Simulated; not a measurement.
**Ba2Ge (model cell, started as cuprite): following an unstable mode**

Wanted: the energy along a soft mode of Ba2Ge (model cell, started as cuprite) and the structure at the end.

Method: DFT PBEsol, scalar-relativistic, plane waves, PAW.

Report form: the programs' logs are mostly left out.

The structure was built from a prototype and need not be the compound's stable phase.

### 1. The structure

It takes space group Pn-3m (No. 224, cubic). Conventional cell: a = 7.104 Å, b = 7.104 Å, c = 7.104 Å, α = 90.00°, β = 90.00°, γ = 90.00°. Nearest to Ge lie 4 Ba at 3.08 Å. Ba has 2 Ge at 3.08 Å nearest. Farther neighbours are not listed.

As a file:

```cif
data_structure
_symmetry_space_group_name_H-M 'P 1'
_symmetry_Int_Tables_number 1
_cell_length_a 7.1039
_cell_length_b 7.1039
_cell_length_c 7.1039
_cell_angle_alpha 90.000
_cell_angle_beta 90.000
_cell_angle_gamma 90.000
_cell_volume 358.50
loop_
_atom_site_label
_atom_site_type_symbol
_atom_site_fract_x
_atom_site_fract_y
_atom_site_fract_z
_atom_site_occupancy
Ge1 Ge 0.00000 0.00000 0.00000 1
Ge2 Ge 0.50000 0.50000 0.50000 1
Ba3 Ba 0.25000 0.25000 0.25000 1
Ba4 Ba 0.75000 0.75000 0.25000 1
Ba5 Ba 0.75000 0.25000 0.75000 1
Ba6 Ba 0.25000 0.75000 0.75000 1
```

### 2. Response at finite wavevector

The cell comes from relaxations at this level that are not shown. Stability and thermal properties need the whole zone. Linear response on a 2×2×2 q mesh gives force constants as far as a supercell of that size would.

input.yaml reads:

```yaml
crystal:
  lattice:
    - [7.1039125546, 0.0, 0.0]
    - [0.0, 7.1039125546, 0.0]
    - [0.0, 0.0, 7.1039125546]
  atoms:
    - { symbol: Ge, position: [0.0, 0.0, 0.0] }
    - { symbol: Ge, position: [0.5, 0.5, 0.5] }
    - { symbol: Ba, position: [0.25, 0.25, 0.25] }
    - { symbol: Ba, position: [0.75, 0.75, 0.25] }
    - { symbol: Ba, position: [0.75, 0.25, 0.75] }
    - { symbol: Ba, position: [0.25, 0.75, 0.75] }
kpoints:
  mp_grid: { grid: [6, 6, 6] }
hamiltonian:
  xc: pbesol
scf:
  occupations: { method: methfessel_paxton, width: 0.2 }
output:
  eigenvalues: true
phonons:
  method: dfpt
  qmesh: [2, 2, 2]
  temperatures: { t_max: 1000, t_step: 50 }
  qpath:
    path:
      - [[0.0, 0.0, 0.0], [0.0, 0.5, 0.0], [0.5, 0.5, 0.0], [0.0, 0.0, 0.0], [0.5, 0.5, 0.5], [0.0, 0.5, 0.0]]
      - [[0.5, 0.5, 0.5], [0.5, 0.5, 0.0]]
    npoints: 10
```

The run is started by

```bash
dft run input.yaml --threads 8 --pin off --max-ram 14336MiB --backend cpu --events-out ev --progress --plain --runs-dir out
```

Elapsed: 3.3 min, on 8 threads of Arm Neoverse V2, shared host; peak memory 4.8 GiB; 26 min of CPU time.

Numbers from this step:

```
volume per atom                                         : 59.75 Å³
gap on the k-mesh                                       : 0 eV
sum-rule residual before enforcement                    : 6.89e-5 eV/Å²
lowest frequency on the path                            : -62.05 cm⁻¹
point group                                             : m-3m
highest frequency on the path or at a solved wavevector : 155.2 cm⁻¹
highest optical mode at the zone centre (no LO-TO term) : 153.3 cm⁻¹
lowest optical zone-centre mode                         : -62.05 cm⁻¹
lowest mode on the q mesh (acoustic modes at Γ apart)   : -62.05 cm⁻¹
```

Frequencies (cm⁻¹) solved at each irreducible wavevector; negative means imaginary. Frequencies by wavevector, by row:

```tsv
q in reciprocal lattice units	star	mode 1	mode 2	mode 3	mode 4	mode 16	mode 17	mode 18
0 0 0	1	-62	-62	-62	0	153.3	153.3	153.3
0 0 -0.5	3	-40.5	-40.5	-24.2	-24.2	133.1	155.2	155.2
0 -0.5 -0.5	3	-35.4	-35.4	-34.9	-34.9	136.2	153.7	153.7
-0.5 -0.5 -0.5	1	-40.8	-40.8	-30.9	-30.9	154.9	154.9	154.9
```

Interpolated from a 2×2×2 q mesh. The phonon branches at the labelled points (cm⁻¹):

```tsv
point	branch 1	branch 2	branch 3	branch 4	branch 15	branch 16	branch 17	branch 18
Γ	-62	-62	-62	0	111	153	153	153
halfway	-54	-54	-52	-5	121	147	154	154
X	-41	-41	-24	-24	133	133	155	155
halfway	-39	-39	-34	-34	135	135	154	154
M	-35	-35	-35	-35	136	136	154	154
halfway	-55	-48	-38	-21	126	145	153	154
Γ	-62	-62	-62	0	111	153	153	153
halfway	-49	-49	-22	-22	125	146	154	154
R	-41	-41	-31	-31	108	155	155	155
halfway	-42	-40	-31	-29	126	145	154	155
X	-41	-41	-24	-24	133	133	155	155
jump to R	-41	-41	-31	-31	108	155	155	155
halfway	-39	-38	-33	-33	121	149	154	154
M	-35	-35	-35	-35	136	136	154	154
```

Symmetry leaves 4 wavevectors to solve. The lowest mode among them, the acoustic zeros apart, lies at Γ and is imaginary, 62.0i cm⁻¹, so the energy falls along it.

### 3. The mode frozen in, largest atomic shift 0 Å

The mode followed lies at Γ with frequency 62.0i cm⁻¹ and is 3-fold degenerate, the softest among the wavevectors solved. At small amplitude the distorted cell has space group no. 102 by a symmetry search on the positions. The undistorted cell that holds it gives the zero of energy on the same k mesh.

input.yaml, the sections that differ from step 2:

```yaml
output:
  forces: true
  stress: true
  eigenvalues: true
# crystal, kpoints, hamiltonian, scf: as in step 2
# phonons: removed
```

Elapsed: 2.3 s, on 8 threads; peak memory 1.2 GiB.

Numbers from this step:

```
pressure                         : 0.002981 GPa
energy from the undistorted cell : 0 meV/atom
```

The run ends at a pressure of 0.00 GPa.

### 4. The mode frozen in, largest atomic shift 0.6 Å

The atoms are moved along the unstable eigenvector, the largest shift by 0.6 Å, with the cell fixed.

input.yaml, the sections that differ from step 3:

```yaml
crystal:
  lattice:
    - [7.1039125546, 0.0, 0.0]
    - [0.0, 7.1039125546, 0.0]
    - [0.0, 0.0, 7.1039125546]
  atoms:
    - { symbol: Ge, position: [-0.0844604991, 0.0, 0.0] }
    - { symbol: Ge, position: [0.4155395009, 0.5, 0.5] }
    - { symbol: Ba, position: [0.272334887, 0.2076295999, 0.2076295999] }
    - { symbol: Ba, position: [0.772334887, 0.7076295999, 0.2923704001] }
    - { symbol: Ba, position: [0.772334887, 0.2923704001, 0.7076295999] }
    - { symbol: Ba, position: [0.272334887, 0.7923704001, 0.7923704001] }
# kpoints, hamiltonian, scf, output: as in step 3
```

Run time: 6 s. Hardware: 8 threads; peak memory 1.1 GiB; 45 s of CPU time.

Numbers from this step:

| Item | Value |
| --- | --- |
| pressure | -1.356 GPa |
| energy from the undistorted cell | -105.2 meV/atom |

The energy, extrapolated to zero smearing, is -105.20 meV/atom against the undistorted cell.

The run ends at a pressure of -1.36 GPa, with forces up to 0.29 eV/Å.

### 5. Energy along the mode, all amplitudes (two of the runs are shown above)

An imaginary frequency means negative curvature, so the energy should fall and then rise again as anharmonic terms take over.

This step gave:

| Item | Value |
| --- | --- |
| depth at the lowest point sampled | 105.2 meV/atom |
| largest atomic shift at that point | 0.6 Å |

The energy from the parent by largest atomic shift:

```tsv
largest atomic shift (Å)	energy from the parent (meV/atom)
0.000	0
0.040	-0.88
0.080	-3.48
0.140	-10.3
0.220	-23.9
0.320	-44.6
0.450	-73.9
0.600	-105
```

Displacement at unit largest shift by atom:

```tsv
atom	x (Å)	y (Å)	z (Å)	size
Ge1	-1.00	0.00	0.00	1.00
Ge2	-1.00	0.00	0.00	1.00
Ba3	0.26	-0.50	-0.50	0.76
Ba4	0.26	-0.50	0.50	0.76
Ba5	0.26	0.50	-0.50	0.76
Ba6	0.26	0.50	0.50	0.76
```

The lowest of the steps tried is the last one, at 0.6 Å, 105 meV/atom below the parent; the bottom of the well need not coincide with a step.

### 6. Relaxation from the frozen mode

Starting from the lowest point found, all atoms and the cell are let go, so that strain and other modes of the same symmetry can join in.

Changes to input.yaml since step 4:

```diff
@@ -22 +22,6 @@
   eigenvalues: true
+relax:
+  adjacent_minimum: "off"
+  f_tol: 0.002
+  max_steps: 120
+  cell: { stress_tol: 0.03 }
```

It took 86 s on 8 threads; peak memory 1.2 GiB.

Relaxation path:

```tsv
step	energy less that of the first step (eV)	largest force component (eV/Å)	pressure (GPa)	volume (Å³)
1	0.0000	0.1995	-1.36	358.50
2	-0.5465	0.4597	-1.13	328.67
3	-1.0437	0.5879	-0.88	309.98
4	-1.5902	0.6057	-0.62	293.82
5	-2.0333	0.2305	-0.37	282.58
6	-2.0447	0.2097	1.45	265.76
7	-2.1182	0.0439	0.13	279.92
8	-2.1294	0.0389	0.11	282.06
9	-2.1397	0.0027	0.00	286.87
10	-2.1406	0.0017	0.00	287.70
11	-2.1406	0.0002	0.00	288.12
12*	-2.1397	0.0002	0.00	288.12
```

Relaxation steps marked * repeat the geometry before them on a plane-wave basis chosen anew for their cell, so energy and pressure can jump there.

The run keeps the 8 symmetry operations that it works with, so distortions that break them were not tested.

```tsv
cell as run	before	after	change
a (Å)	7.104	5.412	-23.8 %
b (Å)	7.104	7.296	+2.7 %
c (Å)	7.104	7.296	+2.7 %
volume (Å³/atom)	59.75	48.02	-19.6 %
```

The atoms that moved most (Å, as changes of fractional coordinates times the final cell):

```tsv
atom	dx	dy	dz	length
Ge2	-0.517	0.000	0.000	0.517
Ge1	-0.517	0.000	0.000	0.517
Ba6	0.258	0.167	0.167	0.350
Ba4	0.258	-0.167	0.167	0.350
Ba5	0.258	0.167	-0.167	0.350
Ba3	0.258	-0.167	-0.167	0.350
```

Numbers from this step:

```yaml
pressure: 5.85e-4 GPa
volume_per_atom: 48.02 Å³
```

The distorted start has space group P4_2nm; the relaxation ends in P4_2/mnm.

### 7. The new phase in its own primitive cell

The relaxed structure is symmetrised, reduced to its primitive cell and relaxed tightly, as its phonons need.

input.yaml reads:

```yaml
crystal:
  lattice:
    - [7.2963232684, 0.0, 0.0]
    - [0.0, 7.2963232684, 0.0]
    - [0.0, 0.0, 5.4120806191]
  atoms:
    - { symbol: Ge, position: [0.0, 0.0, 0.5] }
    - { symbol: Ge, position: [0.5, 0.5, 0.0] }
    - { symbol: Ba, position: [0.1847547297, 0.1847547297, 0.0] }
    - { symbol: Ba, position: [0.6847547297, 0.3152452703, 0.5] }
    - { symbol: Ba, position: [0.3152452703, 0.6847547297, 0.5] }
    - { symbol: Ba, position: [0.8152452703, 0.8152452703, 0.0] }
kpoints:
  mp_grid: { grid: [6, 6, 8] }
hamiltonian:
  xc: pbesol
scf:
  occupations: { method: methfessel_paxton, width: 0.2 }
output:
  forces: true
  stress: true
  eigenvalues: true
relax:
  adjacent_minimum: "off"
  f_tol: 0.001
  max_steps: 60
  cell: { stress_tol: 0.01 }
```

Run time: 14 s. Hardware: 8 threads; peak memory 1.2 GiB; 1.8 min of CPU time.

Little changed from the start: no atom moved by 0.005 Å and no cell edge by 0.1 %.

This step gave:

```yaml
pressure: -5.70e-4 GPa
```

The largest force component left is 0.30 meV/Å and the pressure is -0.001 GPa, within the tolerances set. The cell now holds 48.02 Å³/atom.

### 8. Modes of the new phase, k-mesh 6×6×8

A relaxed structure may still be a saddle point, so its zone-centre modes are computed. No field response is asked, since the mesh shows no gap.

input.yaml reads:

```yaml
crystal:
  lattice:
    - [7.2966639263, 0.0, 0.0]
    - [0.0, 7.2966639263, 0.0]
    - [0.0, 0.0, 5.41192114]
  atoms:
    - { symbol: Ge, position: [0.0, 0.0, 0.5] }
    - { symbol: Ge, position: [0.5, 0.5, 0.0] }
    - { symbol: Ba, position: [0.1847261758, 0.1847261758, 0.0] }
    - { symbol: Ba, position: [0.6847261758, 0.3152738242, 0.5] }
    - { symbol: Ba, position: [0.3152738242, 0.6847261758, 0.5] }
    - { symbol: Ba, position: [0.8152738242, 0.8152738242, 0.0] }
kpoints:
  mp_grid: { grid: [6, 6, 8] }
hamiltonian:
  xc: pbesol
scf:
  occupations: { method: methfessel_paxton, width: 0.2 }
output:
  eigenvalues: true
phonons:
  method: dfpt
```

The job ended after 86 s (8 threads; peak memory 4.7 GiB).

This step gave:

* sum-rule residual before enforcement: 3.02e-5 eV/Å²
* point group: 4/mmm
* highest optical mode at the zone centre (no LO-TO term): 133.0 cm⁻¹
* lowest optical zone-centre mode: -16.79 cm⁻¹

Patterns of degenerate modes are one choice out of their space. Modes at Γ, with each element's share of the kinetic energy (negative means imaginary):

```tsv
mode	frequency (cm⁻¹)	symmetry	Ge %	Ba %
1	-16.8	B1g	0	100
2	0.0	acoustic	21	79
3	0.0	acoustic	21	79
4	0.0	acoustic	21	79
5	17.8	Eu	29	71
6	17.8	Eu	29	71
7	44.2	A2g	0	100
8	55.1	B1u	31	69
9	74.8	Eg	0	100
10	74.8	Eg	0	100
11	89.7	A1g	0	100
12	100.7	Eu	72	28
13	100.7	Eu	72	28
14	106.7	B2g	0	100
15	117.4	B1u	69	31
16	118.9	Eu	79	21
17	118.9	Eu	79	21
18	133.0	A2u	79	21
```

Displacements in mode 1 (-16.8 cm⁻¹), the largest set to 1:
```
Ge1  0.00  0.00  0.00
Ge2  0.00  0.00  0.00
Ba3  1.00 -1.00  0.00
Ba4  1.00  1.00  0.00
Ba5 -1.00 -1.00  0.00
Ba6 -1.00  1.00  0.00
```

Displacements in mode 18 (133.0 cm⁻¹), the largest set to 1:
```
Ge1  0.00  0.00  1.00
Ge2  0.00  0.00  1.00
Ba3  0.00  0.00 -0.26
Ba4  0.00  0.00 -0.26
Ba5  0.00  0.00 -0.26
Ba6  0.00  0.00 -0.26
```

Before it was imposed, the acoustic sum rule was missed by 3.0e-5 eV/Å². Small misses are needed for a sound result but don't prove that mesh and cutoff are converged. The lowest optical mode is imaginary, 16.8i cm⁻¹, so the energy falls along it.

### 9. What came out

| Item | Value |
| --- | --- |
| unstable mode of the parent | q = (0, 0, 0), 62i cm⁻¹ |
| depth at the lowest point sampled | 105 meV/atom |
| largest atomic shift at that point | 0.6 Å |
| space group reached (within 0.01 Å) | P4_2/mnm |
| energy gained over the parent (first relaxation, on the mesh of the frozen mode) | 461 meV/atom |
| volume per atom, phase reached | 48.0 Å³ |
| lowest optical zone-centre mode, phase reached | -16.8 cm⁻¹ |
| highest optical mode at the zone centre (no LO-TO term), phase reached | 133 cm⁻¹ |

Along this mode the structure falls into P4_2/mnm, 461 meV/atom below the parent. At the parent's cell the well is 105.2 meV/atom deep on the steps tried, with its lowest point at a shift of 0.6 Å. That is the last step tried, so the steps alone don't bracket the bottom of the well. Relaxing atoms and cell changes the gain by +356.26 meV/atom against the lowest step (energies at zero smearing). Most of the total comes from this relaxation. The new phase still has an imaginary mode at the zone centre of its cell, so it is a saddle point on the way to a lower structure. Of the 6 patterns followed to their end from this parent, this one ends 145 meV/atom above the lowest, Fm-3m. Each path keeps the symmetry of its pattern, so a lower phase may lie along a pattern not tried. With no gap, or one that is small against the smearing, the frequencies hang on the k mesh and the smearing, most of all near Kohn anomalies. Spin-orbit coupling is left out, which can matter for the heavy elements here. The starting cell was built on a prototype and not taken from a measurement, so the phase need not exist.

[Logs are printed without paths, hosts, clocks, repeated set-up lines and the standing remarks that a program may print on its own settings, such as how far it seeks lower states.]

[Hosts, paths, dates, database ids (printed as entryN), source tags and the programs' standing remarks are cut or masked in the printed files.]
